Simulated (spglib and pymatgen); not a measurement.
Space group I4/mmm (No. 139); a = 3.8159 Å, b = 3.8159 Å, c = 6.4276 Å, α = 90.00°, β = 90.00°, γ = 90.00°

```json
[
 {"atom": "Yb", "site": "2a", "symmetry": "4/mmm", "x": "0.0000", "y": "0.0000", "z": "0.0000"},
 {"atom": "C", "site": "4e", "symmetry": "4mm", "x": "0.0000", "y": "0.0000", "z": "0.4019"}
]
```

**Question.** Expand the sites to the full conventional cell.

**Answer.** 6 atoms, in fractional coordinates:

```csv
atom,x,y,z
Yb,0.0000,0.0000,0.0000
Yb,0.5000,0.5000,0.5000
C,0.0000,0.0000,0.4019
C,0.0000,0.0000,0.5981
C,0.5000,0.5000,0.0981
C,0.5000,0.5000,0.9019
```

Structure: Materials Project mp-1100, relaxed with DFT. By spglib and pymatgen, symprec 0.01 Å.
